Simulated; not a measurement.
# How LaYO2F2 (model structure) absorbs and reflects light

Aim: the dielectric function of LaYO2F2 (model structure), and the optical constants that follow from it. The cell was made here by substitution or stacking, whether or not such a phase is known. It was built so: 1 of the 2 La atoms of the cell replaced by Y in the P4/nmm structure of LaOF.

Calculated with an electronic-structure code; DFT, PBE, plane-wave PAW, default files, scalar-relativistic, independent-particle optical response without local fields.

Most raw output is cut from this account.

## Step 1: The starting structure

Symmetry: P4mm, No. 99, tetragonal system. The conventional cell has a = 3.996 Å, b = 3.996 Å, c = 5.716 Å, α = 90.00°, β = 90.00°, γ = 90.00°. Nearest to La lie 4 F at 2.37 Å and 4 O at 2.55 Å. Nearest to Y lie 4 F at 2.37 Å and 4 O at 2.55 Å. F has 2 La at 2.37 Å and 2 Y at 2.37 Å nearest. Nearest to O lie 2 Y at 2.55 Å and 2 La at 2.55 Å. 1 of the 2 La atoms of the cell replaced by Y in the P4/nmm structure of LaOF. Farther neighbours and most contacts between anions are not listed.

Structure file:

```cif
data_structure
_symmetry_space_group_name_H-M 'P 1'
_symmetry_Int_Tables_number 1
_cell_length_a 3.9962
_cell_length_b 3.9962
_cell_length_c 5.7163
_cell_angle_alpha 90.000
_cell_angle_beta 90.000
_cell_angle_gamma 90.000
_cell_volume 91.29
loop_
_atom_site_label
_atom_site_type_symbol
_atom_site_fract_x
_atom_site_fract_y
_atom_site_fract_z
_atom_site_occupancy
La1 La 0.00000 0.50000 0.77800 1
Y2 Y 0.50000 0.00000 0.22200 1
F3 F 0.50000 0.50000 0.00000 1
F4 F 0.00000 0.00000 0.00000 1
O5 O 0.50000 0.50000 0.50000 1
O6 O 0.00000 0.00000 0.50000 1
```

## Step 2: Relaxation

Spectra hang on bond lengths, so the cell is first brought to its minimum.

This step: DFT, PBE, plane-wave PAW, default files, scalar-relativistic, relaxation.

Contents of input.yaml:

```yaml
crystal:
  lattice:
    - [3.99616318, 0.0, 0.0]
    - [0.0, 3.99616318, 0.0]
    - [0.0, 0.0, 5.71634]
  atoms:
    - { symbol: La, position: [0.0, 0.5, 0.778] }
    - { symbol: "Y", position: [0.5, 0.0, 0.222] }
    - { symbol: F, position: [0.5, 0.5, 0.0] }
    - { symbol: F, position: [0.0, 0.0, 0.0] }
    - { symbol: O, position: [0.5, 0.5, 0.5] }
    - { symbol: O, position: [0.0, 0.0, 0.5] }
kpoints:
  mp_grid: { grid: [6, 6, 4] }
scf:
  occupations: { method: fermi_dirac, width: 0.05 }
hamiltonian:
  xc: pbe
  pseudopotentials: { kind: paw }
output:
  forces: true
  stress: true
relax:
  f_tol: 0.02
  max_steps: 50
  cell: {}
```

The run is started by

```
$ dft run input.yaml --threads 2 --pin off --max-ram 5120MiB --backend cpu --events-out ev --progress --plain --runs-dir out
```

It took 12 s on 2 threads of AMD EPYC 9R45, shared host; peak memory 0.47 GiB.

The steps of the relaxation:

| step | energy less that of the first step (eV) | largest force component (eV/Å) | pressure (GPa) | volume (Å³) |
| --- | --- | --- | --- | --- |
| 1 | 0.0000 | 8.8224 | -1.66 | 91.29 |
| 2 | -2.5354 | 4.5171 | -3.09 | 90.55 |
| 3 | -3.4455 | 0.4257 | 2.60 | 88.49 |
| 4 | -3.4681 | 0.2631 | 0.51 | 89.64 |
| 5 | -3.4697 | 0.1218 | 0.09 | 90.09 |
| 6 | -3.4704 | 0.0844 | -0.04 | 90.19 |
| 7 | -3.4711 | 0.0216 | -0.05 | 90.21 |
| 8 | -3.4712 | 0.0019 | -0.01 | 90.17 |
| 9* | -3.4678 | 0.0019 | -0.08 | 90.17 |
| 10 | -3.4680 | 0.0008 | 0.00 | 90.11 |
| 11* | -3.4679 | 0.0008 | -0.01 | 90.11 |

Relaxation steps marked * repeat the geometry before them on a plane-wave basis chosen anew for their cell, so energy and pressure can jump there.

Forces are held to the 8 operations that the run works with; a distortion that breaks them can't arise in this run.

| conventional cell, symmetrised | before | after | change |
| --- | --- | --- | --- |
| a (Å) | 3.996 | 3.973 | -0.6 % |
| b (Å) | 3.996 | 3.973 | -0.6 % |
| c (Å) | 5.716 | 5.708 | -0.2 % |
| volume (Å³/atom) | 15.21 | 15.02 | -1.3 % |

The atoms that moved most (Å, as changes of fractional coordinates times the final cell):

| atom | dx | dy | dz | length |
| --- | --- | --- | --- | --- |
| Y2 | 0.000 | 0.000 | 0.393 | 0.393 |
| La1 | 0.000 | 0.000 | -0.364 | 0.364 |
| O6 | 0.000 | 0.000 | -0.075 | 0.075 |
| O5 | 0.000 | 0.000 | -0.075 | 0.075 |
| F4 | 0.000 | 0.000 | 0.060 | 0.060 |
| F3 | 0.000 | 0.000 | 0.060 | 0.060 |

The relaxation ends with a largest force component of 8.1e-4 eV/Å and a pressure of -0.01 GPa.

## Step 3: Ground state and bands

First the ground state: is it a metal or has it a gap?

This step: DFT, PBE, plane-wave PAW, default files, scalar-relativistic, ground state.

Contents of input.yaml:

```yaml
crystal:
  lattice:
    - [3.97343837, 0.0, 0.0]
    - [0.0, 3.97343837, 0.0]
    - [0.0, 0.0, 5.7076247346]
  atoms:
    - { symbol: La, position: [0.0, 0.5, 0.7142275602] }
    - { symbol: "Y", position: [0.5, 0.0, 0.2908634744] }
    - { symbol: F, position: [0.5, 0.5, 0.0105559981] }
    - { symbol: F, position: [0.0, 0.0, 0.0105559981] }
    - { symbol: O, position: [0.5, 0.5, 0.4868984847] }
    - { symbol: O, position: [0.0, 0.0, 0.4868984847] }
kpoints:
  mp_grid: { grid: [6, 6, 4] }
  band_path:
    path:
      - [[0.0, 0.0, 0.0], [0.0, 0.5, 0.0], [0.5, 0.5, 0.0], [0.0, 0.0, 0.0], [0.0, 0.0, 0.5], [0.0, 0.5, 0.5], [0.5, 0.5, 0.5], [0.0, 0.0, 0.5]]
      - [[0.0, 0.5, 0.0], [0.0, 0.5, 0.5]]
      - [[0.5, 0.5, 0.0], [0.5, 0.5, 0.5]]
    npoints: 7
scf:
  occupations: { method: fermi_dirac, width: 0.05 }
  n_extra_bands: 10
hamiltonian:
  xc: pbe
  pseudopotentials: { kind: paw }
output:
  forces: true
  stress: true
  populations: true
  write_bands: true
```

Run time: 2.5 s. Hardware: 2 threads; peak memory 0.51 GiB; 4.8 s of CPU time.

Read-outs, printed or worked out from the files:

```
free energy                  : -12862.8639 eV
Fermi energy                 : 10.20 eV
gap by band count            : 4.462 eV
electrons                    : 48
symmetry operations          : 8
pressure                     : -0.004568 GPa
gap on the k-mesh            : 4.462 eV
volume                       : 90.11 Å³
gap on the path              : 4.432 eV
least direct gap on the path : 4.736 eV
```

There is a gap, 4.43 eV on the path, so no carriers' term is needed. The cell is left with a pressure of 0.0 GPa after its relaxation.

Electronic bands along the path, in eV, zero at the Fermi level; v1 is the highest filled band, c1 the lowest empty one:

| point | v4 | v3 | v2 | v1 | c1 | c2 | c3 | c4 |
| --- | --- | --- | --- | --- | --- | --- | --- | --- |
| Γ | -3.70 | -3.36 | -2.57 | -2.57 | 2.30 | 3.02 | 3.23 | 3.25 |
| 0.43 of the way | -3.51 | -3.38 | -2.93 | -2.62 | 2.60 | 3.08 | 3.12 | 3.24 |
| X | -3.76 | -3.59 | -3.07 | -2.53 | 2.46 | 3.14 | 3.18 | 3.18 |
| 0.43 of the way | -3.39 | -3.36 | -2.87 | -2.48 | 2.43 | 3.04 | 3.13 | 3.17 |
| M | -2.79 | -2.74 | -2.74 | -2.65 | 2.17 | 2.98 | 3.12 | 3.12 |
| 0.43 of the way | -3.53 | -3.27 | -3.08 | -2.33 | 2.52 | 3.04 | 3.18 | 3.19 |
| Γ | -3.70 | -3.36 | -2.57 | -2.57 | 2.30 | 3.02 | 3.23 | 3.25 |
| 0.43 of the way | -3.98 | -3.63 | -2.53 | -2.53 | 2.49 | 2.99 | 3.25 | 3.25 |
| Z | -4.11 | -4.11 | -2.46 | -2.46 | 2.79 | 2.94 | 3.24 | 3.24 |
| 0.57 of the way | -3.98 | -3.74 | -2.98 | -2.55 | 2.86 | 3.08 | 3.10 | 3.25 |
| R | -3.78 | -3.37 | -3.14 | -2.73 | 2.80 | 3.12 | 3.19 | 3.19 |
| 0.43 of the way | -3.59 | -3.27 | -2.91 | -2.52 | 2.65 | 2.88 | 3.15 | 3.23 |
| A | -2.81 | -2.74 | -2.74 | -2.66 | 2.49 | 2.74 | 3.13 | 3.13 |
| 0.43 of the way | -3.64 | -3.41 | -3.33 | -2.26 | 2.61 | 2.89 | 3.19 | 3.24 |
| Z | -4.11 | -4.11 | -2.46 | -2.46 | 2.79 | 2.94 | 3.24 | 3.24 |
| jump to X | -3.76 | -3.59 | -3.07 | -2.53 | 2.46 | 3.14 | 3.18 | 3.18 |
| 0.57 of the way | -3.80 | -3.45 | -3.12 | -2.66 | 2.66 | 3.15 | 3.17 | 3.19 |
| R | -3.78 | -3.37 | -3.14 | -2.73 | 2.80 | 3.12 | 3.19 | 3.19 |
| jump to M | -2.79 | -2.74 | -2.74 | -2.65 | 2.17 | 2.98 | 3.12 | 3.12 |
| 0.57 of the way | -2.81 | -2.74 | -2.74 | -2.66 | 2.35 | 2.81 | 3.13 | 3.13 |
| A | -2.81 | -2.74 | -2.74 | -2.66 | 2.49 | 2.74 | 3.13 | 3.13 |

## Step 4: Spectrum

With the density converged, the vertical transitions are summed over the zone.

This step: DFT, PBE, plane-wave PAW, default files, scalar-relativistic, independent-particle optical response without local fields.

input.yaml, the sections that differ from step 3:

```yaml
kpoints:
  mp_grid: { grid: [6, 6, 4] }
scf:
  occupations: { method: fixed }
output:
  optics:
    e_range: [0, 30]
    de: 0.05
    sigma: 0.1
    nscf_kmesh: { grid: [6, 6, 6] }
    bands: auto
# crystal, hamiltonian: as in step 3
```

It took 29 s on 2 threads; peak memory 1.6 GiB.

Read-outs, printed or worked out from the files:

- electronic dielectric constant ε∞, mean over x, y and z (by symmetry where fewer were run): 3.691
- absorption onset, first axis (α over 10⁴ cm⁻¹, or the direct gap if that lies higher): 4.766 eV
- main peak of Im epsilon, first axis: 9.294 eV
- least direct gap on the mesh: 4.766 eV
- bands summed: 108
- spectra valid up to: 44.94 eV
- program's estimate of the k-sum error in Im epsilon: 0.21 %
- electrons in the f-sum: 36.81

The Im ε has structure finer than the step of the table below, so its rows give means over 1 eV, whole bins alone (the curve runs from 0 to 30 eV). Peaks (eV: height): E ∥ x or y 8.2: 6.08, 9.3: 7.06, 20.6: 2.48, 26.3: 2.05; E ∥ z 6.7: 3.69, 7.8: 4.32, 9.2: 7.26, 10.3: 5.75, 23.4: 2.64, 27.2: 2.02, 28.9: 1.94.

Im ε against photon energy; means over each step:

| photon energy (eV) | E ∥ x or y | E ∥ z |
| --- | --- | --- |
| 4 | 0 | 0 |
| 5 | 0.943 | 0.0722 |
| 6 | 2.65 | 1.58 |
| 7 | 3.05 | 2.94 |
| 8 | 4.83 | 3.48 |
| 9 | 5.38 | 5.93 |
| 10 | 5.80 | 4.92 |
| 11 | 2.33 | 3.54 |
| 12 | 1.20 | 1.44 |
| 13 | 0.860 | 0.951 |
| 14 | 0.823 | 0.749 |
| 15 | 0.503 | 0.610 |
| 16 | 0.629 | 0.471 |
| 17 | 0.923 | 0.836 |
| 18 | 1.29 | 1.34 |
| 19 | 1.79 | 1.97 |
| 20 | 1.97 | 2.01 |
| 21 | 2.06 | 1.83 |
| 22 | 2.13 | 1.78 |
| 23 | 1.47 | 2.09 |
| 24 | 0.843 | 0.996 |
| 25 | 0.925 | 1.08 |
| 26 | 1.36 | 1.38 |
| 27 | 1.38 | 1.66 |
| 28 | 1.31 | 1.17 |
| 29 | 1.03 | 1.14 |

The Re ε by photon energy:

| photon energy (eV) | E ∥ x or y | E ∥ z |
| --- | --- | --- |
| 0 | 3.78 | 3.52 |
| 1 | 3.81 | 3.55 |
| 2 | 3.93 | 3.63 |
| 3 | 4.17 | 3.81 |
| 4 | 4.67 | 4.12 |
| 5 | 6.19 | 4.86 |
| 6 | 5.40 | 6.10 |
| 7 | 4.25 | 4.81 |
| 8 | 5.67 | 3.77 |
| 9 | 3.89 | 4.25 |
| 10 | -0.534 | 1.55 |
| 11 | -1.59 | -0.799 |
| 12 | -0.198 | -0.559 |
| 13 | 0.554 | 0.386 |
| 14 | 0.514 | 0.614 |
| 15 | 1.07 | 0.993 |
| 16 | 1.49 | 1.54 |
| 17 | 1.50 | 1.84 |
| 18 | 2.28 | 2.69 |
| 19 | 2.20 | 1.65 |
| 20 | 1.71 | 1.28 |
| 21 | 0.866 | 0.930 |
| 22 | 0.276 | 0.771 |
| 23 | 0.155 | 0.259 |
| 24 | 0.273 | 0.267 |
| 25 | 1.04 | 0.912 |
| 26 | 1.09 | 0.895 |
| 27 | 0.381 | 0.440 |
| 28 | 0.375 | 0.374 |
| 29 | -0.0806 | -1.01 |
| 30 | 0.0471 | -0.0617 |

The loss function −Im 1/ε at q → 0 has structure finer than the step of the table below, so its rows give means over 1 eV, whole bins alone (the curve runs from 0 to 30 eV). Peaks (eV: height): E ∥ x or y 12.8: 1.30, 23.9: 1.22, 27.7: 0.891, 29.9: 2.09; E ∥ z 12.6: 1.08, 23.9: 1.23, 25.5: 0.870, 27.8: 1.15.

Loss function −Im 1/ε at q → 0 against energy loss; means over each step:

| energy loss (eV) | E ∥ x or y | E ∥ z |
| --- | --- | --- |
| 4 | 0 | 0 |
| 5 | 0.0235 | 0.00251 |
| 6 | 0.0737 | 0.0438 |
| 7 | 0.0979 | 0.0890 |
| 8 | 0.105 | 0.107 |
| 9 | 0.141 | 0.116 |
| 10 | 0.165 | 0.196 |
| 11 | 0.323 | 0.256 |
| 12 | 0.797 | 0.629 |
| 13 | 0.935 | 0.944 |
| 14 | 0.801 | 0.787 |
| 15 | 0.385 | 0.471 |
| 16 | 0.241 | 0.192 |
| 17 | 0.254 | 0.225 |
| 18 | 0.219 | 0.160 |
| 19 | 0.268 | 0.300 |
| 20 | 0.331 | 0.364 |
| 21 | 0.412 | 0.446 |
| 22 | 0.451 | 0.450 |
| 23 | 0.667 | 0.439 |
| 24 | 1.05 | 0.935 |
| 25 | 0.619 | 0.657 |
| 26 | 0.518 | 0.523 |
| 27 | 0.686 | 0.570 |
| 28 | 0.736 | 0.843 |
| 29 | 0.950 | 0.720 |

The refractive index n and extinction k by photon energy:

| photon energy (eV) | n, E ∥ x or y | k, E ∥ x or y | n, E ∥ z | k, E ∥ z |
| --- | --- | --- | --- | --- |
| 0 | 1.94 | 0 | 1.88 | 0 |
| 2 | 1.98 | 0 | 1.91 | 0 |
| 4 | 2.16 | 0 | 2.03 | 0 |
| 6 | 2.36 | 0.415 | 2.49 | 0.301 |
| 8 | 2.61 | 1.07 | 2.17 | 0.967 |
| 10 | 1.64 | 1.80 | 1.73 | 1.20 |
| 12 | 0.749 | 0.872 | 0.796 | 1.09 |
| 14 | 0.862 | 0.478 | 0.876 | 0.393 |
| 16 | 1.25 | 0.263 | 1.25 | 0.190 |
| 18 | 1.57 | 0.426 | 1.67 | 0.295 |
| 20 | 1.48 | 0.692 | 1.33 | 0.701 |
| 22 | 1.12 | 0.994 | 1.17 | 0.781 |
| 24 | 0.749 | 0.537 | 0.760 | 0.557 |
| 26 | 1.14 | 0.450 | 1.14 | 0.628 |
| 28 | 0.916 | 0.681 | 0.895 | 0.654 |
| 30 | 0.524 | 0.477 | 0.414 | 0.483 |

Values under 1 per cm are given as 1. The absorption coefficient by photon energy:

| photon energy (eV) | E ∥ x or y (1/cm) | E ∥ z (1/cm) |
| --- | --- | --- |
| 0.00 | 1 | 1 |
| 1.00 | 1 | 1 |
| 2.00 | 1 | 1 |
| 3.00 | 1 | 1 |
| 4.00 | 1 | 1 |
| 5.00 | 1.3e5 | 4982 |
| 6.00 | 2.5e5 | 1.8e5 |
| 7.00 | 5.0e5 | 5.0e5 |
| 8.00 | 8.6e5 | 7.8e5 |
| 9.00 | 9.6e5 | 1.2e6 |
| 10.00 | 1.8e6 | 1.2e6 |
| 11.00 | 1.6e6 | 1.7e6 |
| 12.00 | 1.1e6 | 1.3e6 |
| 13.00 | 5.3e5 | 6.8e5 |
| 14.00 | 6.8e5 | 5.6e5 |
| 15.00 | 3.5e5 | 4.7e5 |
| 16.00 | 4.3e5 | 3.1e5 |
| 17.00 | 7.2e5 | 6.4e5 |
| 18.00 | 7.8e5 | 5.4e5 |
| 19.00 | 1.0e6 | 1.3e6 |
| 20.00 | 1.4e6 | 1.4e6 |
| 21.00 | 1.7e6 | 1.6e6 |
| 22.00 | 2.2e6 | 1.7e6 |
| 23.00 | 1.8e6 | 2.2e6 |
| 24.00 | 1.3e6 | 1.4e6 |
| 25.00 | 1.1e6 | 1.3e6 |
| 26.00 | 1.2e6 | 1.7e6 |
| 27.00 | 1.8e6 | 2.1e6 |
| 28.00 | 1.9e6 | 1.9e6 |
| 29.00 | 2.2e6 | 3.4e6 |
| 30.00 | 1.5e6 | 1.5e6 |

Optical constants at common wavelengths, from n + ik = √ε:

| wavelength (nm) | n xy | k xy | R (%) xy | 1/α xy | n z | k z | R (%) z | 1/α z |
| --- | --- | --- | --- | --- | --- | --- | --- | --- |
| 1550 | 1.95 | 0.000 | 10.4 | over 1 mm | 1.88 | 0.000 | 9.3 | over 1 mm |
| 1064 | 1.96 | 0.000 | 10.5 | over 1 mm | 1.89 | 0.000 | 9.4 | over 1 mm |
| 800 | 1.97 | 0.000 | 10.6 | over 1 mm | 1.89 | 0.000 | 9.5 | over 1 mm |
| 633 | 1.98 | 0.000 | 10.8 | over 1 mm | 1.91 | 0.000 | 9.7 | over 1 mm |
| 532 | 2.00 | 0.000 | 11.1 | over 1 mm | 1.92 | 0.000 | 9.9 | over 1 mm |
| 365 | 2.08 | 0.000 | 12.3 | over 1 mm | 1.98 | 0.000 | 10.8 | over 1 mm |
| 308 | 2.16 | 0.000 | 13.5 | over 1 mm | 2.03 | 0.000 | 11.6 | over 1 mm |

A film 1 µm thick would pass 81 % of daylight and look colourless in transmission (x = 0.314, y = 0.330).

At 1064 nm the birefringence n(z) − n(x) is -0.071: the crystal is uniaxial negative at this level.

The f-sum over the summed bands holds 36.8 of the cell's 48 electrons outside the frozen cores. Up to 30 eV the strength has a mean oscillator energy of 12.9 eV, well above the main peak, so higher transitions carry much of it.

## Step 5: Static response with local fields

A static field by perturbation theory: the induced potential is included, and the Born charges come with it.

This step: DFT, PBE, plane-wave PAW, default files, scalar-relativistic, static field response by perturbation theory with local fields.

Changes to input.yaml since step 4:

```diff
@@ -19,8 +19,2 @@
   pseudopotentials: { kind: paw }
-output:
-  optics:
-    e_range: [0, 30]
-    de: 0.05
-    sigma: 0.1
-    nscf_kmesh: { grid: [6, 6, 6] }
-    bands: auto
+dielectric: {}
```

Run time: 14 s. Hardware: 2 threads; peak memory 0.93 GiB.

Read-outs, printed or worked out from the files:

```
electronic dielectric constant ε∞, mean over x, y and z (by symmetry where fewer were run) : 3.491
```

ε∞ with local fields:

```
3.65 0.00 0.00
0.00 3.65 0.00
0.00 0.00 3.18
```

Diagonal elements. Born, by row:

| atom | Z*xx (e) | Z*yy (e) | Z*zz (e) |
| --- | --- | --- | --- |
| La1 | 4.073 | 4.073 | 3.546 |
| Y2 | 3.972 | 3.972 | 3.333 |
| F3 | -1.308 | -1.228 | -1.729 |
| F4 | -1.228 | -1.308 | -1.729 |
| O5 | -2.821 | -2.688 | -1.711 |
| O6 | -2.688 | -2.821 | -1.711 |

Mean Born charges are La +3.90, Y +3.76, F -1.42 and O -2.41, against formal valences of +3, +3, -1 and -2. That of La exceeds its valence by 30 %, the mark of charge moving along hybridised bonds as the atoms shift.

## Step 6: Results

- gap on the path: 4.43 eV
- least direct gap on the path: 4.74 eV
- electronic dielectric constant ε∞, mean over x, y and z (by symmetry where fewer were run) (independent particles): 3.69
- absorption onset, first axis (α over 10⁴ cm⁻¹, or the direct gap if that lies higher): 4.77 eV
- main peak of Im epsilon, first axis: 9.29 eV
- electronic dielectric constant ε∞, mean over x, y and z (by symmetry where fewer were run) (static response with local fields): 3.49

In words: At this level (PBE, independent particles) LaYO2F2 has a mean ε∞ = 3.69 (3.49 with local fields) and n = 1.95 at 1550 nm (E ∥ x); absorption sets in near 4.8 eV, and Im ε peaks at 9.3 eV (E ∥ x). The cell shrank by 1.3 % in volume. The gap is indirect (4.43 eV), so absorption without phonons can begin only at the direct gap of 4.74 eV. Absorption passes 10⁴ cm⁻¹ from the direct gap on, 4.77 eV, in the ultraviolet, so the visible is passed. Distinct maxima of Im ε, read by a parabola through the highest points, lie at 6.83 eV (3.5), 8.18 eV (6.1), 9.29 eV (7.1) and 9.73 eV (6.8) for E ∥ x or y. The static values by axis are 3.78 (xy), 3.52 (z). The f-sum over the summed bands holds 36.8 of the cell's 48 electrons outside the frozen cores. Up to 30 eV the strength has a mean oscillator energy of 12.9 eV, well above the main peak, so higher transitions carry much of it. A film 1 µm thick would pass 81 % of daylight and look colourless in transmission (x = 0.314, y = 0.330). In the base spectrum excitons and phonon-assisted transitions are missing, and so are local fields; PBE gaps are as a rule too small, which pulls the onset down and ε∞ up. In the base run ε includes the program's bounded estimate of what the bands above those summed add. Spin-orbit coupling is left out although heavy atoms are present.

[Logs are printed without paths, hosts, clocks, repeated set-up lines and the standing remarks that a program may print on its own settings, such as how far it seeks lower states.]

[Hosts, paths, dates, database ids (printed as entryN), source tags and the programs' standing remarks are cut or masked in the printed files.]
